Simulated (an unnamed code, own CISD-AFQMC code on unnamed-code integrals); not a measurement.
H4AlSi, SMILES `[AlH-][SiH3]` (excited triplet) (charge -1, multiplicity 3). This triplet is an excited state, 0.61 eV above the relaxed singlet at the level frozen-core CCSD(T)/aug-cc-pVTZ // B3LYP-D3(BJ)/def2-TZVPD (unnamed code).

Cartesian coordinates (Å):
```xyz
6

Al     1.7277    -0.3984    -0.5279
Si    -0.6511    -0.0239    -0.0460
H      2.8581     0.2674     0.4290
H     -1.5273    -0.7204    -1.0503
H     -1.1900     1.3895    -0.0735
H     -1.2173    -0.5141     1.2687
```
Charge -1, spin multiplicity 3.

Frozen-core energies in aug-cc-pVDZ from the unnamed code at a geometry from B3LYP-D3(BJ)/def2-TZVPD; the HF reference has <S^2> = 2.01 and the T1 diagnostic is 0.019.

| level | energy (Ha) |
|---|---|
| HF | -533.14313 |
| MP2 | -533.31765 |
| CCSD | -533.36138 |

Question: Estimate the energies of CCSD(T), CCSDT, phaseless AFQMC, CISD trial (own CISD-AFQMC code on the unnamed code integrals; ±0.21 mHa) and CCSDT(Q), and give each level's difference from CCSDT(Q).

Answer: 
```
level                                                                             energy (Ha)  difference from CCSDT(Q) (mHa)
--------------------------------------------------------------------------------  -----------  ------------------------------
MP2                                                                                -533.31765                           52.20
CCSD                                                                               -533.36138                            8.46
CCSD(T)                                                                            -533.36804                            1.80
CCSDT                                                                              -533.36954                            0.30
phaseless AFQMC, CISD trial (own CISD-AFQMC code on the unnamed code integrals; ±0.21 mHa)   -533.36950                            0.34
CCSDT(Q)                                                                           -533.36984                            0.00
```
